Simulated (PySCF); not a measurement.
Gas-phase reaction: 2 GaF3 + H2 ⇌ 2 GaH + 3 F2

Computed with PySCF (xtb for GFN2) and rigid-rotor harmonic-oscillator thermochemistry at 1 bar. † marks an energy on the PBE0/def2-TZVP geometry and frequencies; other levels use their own. MP2 and CCSD(T) freeze the core. 6-31G* has spherical d functions here. All species are closed-shell singlets. B3LYP is the form with VWN-RPA correlation. Ga: all electrons, no relativistic terms. GaH: computed as isolated molecules; such fragments, hydroxides, amides, oligomers or adducts are transient or little studied in the gas. MP2 isn't extrapolated to the basis-set limit. CCSD(T) isn't extrapolated to the basis-set limit.

| level | ΔH°(298 K), kJ |
|---|---|
| B3LYP/6-31G* | 2050 |
| B3LYP/def2-TZVP† | ? |
| BLYP/def2-TZVP† | ? |
| CCSD(T)/def2-SVP† | 2187 |
| GFN2-xTB | 1918 |
| MP2/def2-SVP† | 2344 |
| MP2/def2-TZVPP† | 2367 |
| PBE0/def2-QZVP† | 2182 |
| PBE0/def2-SVP† | ? |
| PBE0/def2-TZVP | ? |
| ωB97M-V/def2-TZVP† | 2168 |

What belongs in the gaps?


- B3LYP/def2-TZVP†, ΔH°(298 K), kJ: 2120
- BLYP/def2-TZVP†, ΔH°(298 K), kJ: 2033
- PBE0/def2-SVP†, ΔH°(298 K), kJ: 2149
- PBE0/def2-TZVP, ΔH°(298 K), kJ: 2160
